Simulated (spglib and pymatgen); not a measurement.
**LuSiPt in Pnma**

Space group Pnma (No. 62); a = 6.817 Å, b = 4.225 Å, c = 7.361 Å, α = β = γ = 90.00°

| atom | site | symmetry | x | y | z |
|---|---|---|---|---|---|
| Lu | 4c | .m. | 0.4971 | 0.2500 | 0.2978 |
| Si | 4c | .m. | 0.1895 | 0.7500 | 0.4110 |
| Pt | 4c | .m. | 0.2017 | 0.2500 | 0.5840 |

All Si atoms are moved by 0.15 Å along [001], the rest is kept.

Question: What space group results, and how do the sites split?

Answer: Orthorhombic, point group mm2 (order 4, from 8), Pearson symbol oP12. (No energy is implied.) Sites in one of the equivalent settings:

Space group Pmn2₁ (No. 31); a = 4.2247 Å, b = 6.8166 Å, c = 7.3605 Å, α = β = γ = 90.00°

```
atom  site  symmetry       x       y       z
----  ----  --------  ------  ------  ------
Lu      2a       m..  0.0000  0.2471  0.2978
Lu      2a       m..  0.0000  0.7471  0.2022
Si      2a       m..  0.0000  0.0605  0.8906
Si      2a       m..  0.5000  0.4395  0.0686
Pt      2a       m..  0.0000  0.4517  0.9160
Pt      2a       m..  0.5000  0.0483  0.0840
```

The structure is the DFT-relaxed one (GGA, GGA+U or r2SCAN) of Materials Project entry mp-1101919. (spglib and pymatgen; tolerance 0.01 Å.)
